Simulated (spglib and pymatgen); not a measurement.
The cell below is in an arbitrary setting: basis, origin, orientation and order of atoms are not standard.

```
LaB2Pt2C
1.0
   -2.13056     2.56252    -4.39266
   -2.93585     0.64289     5.25946
    2.57638     0.95291     2.76674
B C La Pt
2 1 1 2
Direct
  0.21283   0.84565   0.07762
  0.48847   0.39693   0.07762
  0.35065   0.12129   0.07762
  0.85065   0.12129   0.07762
  0.10065   0.62129   0.57762
  0.60065   0.62129   0.57762
```

Question: Determine the space group and list the independent atoms.

Answer: Tetragonal, point group 4/mmm, Pearson symbol tI12; the primitive cell holds 6 atoms. Sites, in one of the equivalent choices of origin:

Space group I4/mmm (No. 139); a = b = 3.899 Å, c = 10.788 Å, α = β = γ = 90.00°

```tsv
atom	site	symmetry	x	y	z
La	2a	4/mmm	0.0000	0.0000	0.0000
B	4e	4mm	0.0000	0.0000	0.3622
Pt	4d	-4m2	0.0000	0.5000	0.2500
C	2b	4/mmm	0.0000	0.0000	0.5000
```

Coordinates from mp-9219 of the Materials Project (computed, not measured). (spglib and pymatgen; tolerance 0.01 Å.)
